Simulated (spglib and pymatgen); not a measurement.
NaTl: orthorhombic, a = 13.2086 Å, b = 13.8712 Å, c = 7.6683 Å, α = 90.00°, β = 90.00°, γ = 90.00°.

Problem. Give the spacings of the planes (231) and (112) and the angle between them.

Solution. d(231) = 3.396 Å, d(112) = 3.559 Å, angle between normals 42.4°; both lie in the zone [5 -3 -1].

Problem. Compute d for (2 2 -1) and (0 3 -2) and their interplanar angle.

Solution. d(2 2 -1) = 4.058 Å, d(0 3 -2) = 2.951 Å, angle between normals 38.7°; both lie in the zone [-1 4 6].

Problem. Compute d for (-2 0 3) and (320) and their interplanar angle.

Solution. d(-2 0 3) = 2.384 Å, d(320) = 3.717 Å, angle between normals 107.7°; both lie in the zone [-6 9 -4].

The structure is the DFT-relaxed one (GGA, GGA+U or r2SCAN) of Materials Project entry mp-1192187. Worked out with spglib and pymatgen to 0.01 Å.
